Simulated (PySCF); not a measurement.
Gas-phase reaction: InH₃ + 3 C₄H₁₀ (n-butane) ⇌ In(CH₃)₃ + 3 C₃H₈

Computed with PySCF and rigid-rotor harmonic-oscillator thermochemistry at 1 bar. † marks an energy on the PBE0/def2-TZVP geometry and frequencies. MP2 freezes the core. All species are closed-shell singlets. In: scalar-relativistic def2 core potential, no spin-orbit coupling. InH₃: computed as isolated molecules; such fragments, hydroxides, amides, oligomers or adducts are transient or little studied in the gas. MP2 isn't extrapolated to the basis-set limit.

```tsv
level	ΔH°(298 K), kJ
M06-2X/def2-TZVP†	[?]
MP2/def2-TZVPP†	-79
PBE0/def2-SVP†	-26
r2SCAN/def2-TZVP†	[?]
ωB97M-V/def2-TZVP†	-50
```

Task: Complete the blanks.

Result: 
- M06-2X/def2-TZVP†, ΔH°(298 K), kJ: -68
- r2SCAN/def2-TZVP†, ΔH°(298 K), kJ: -57
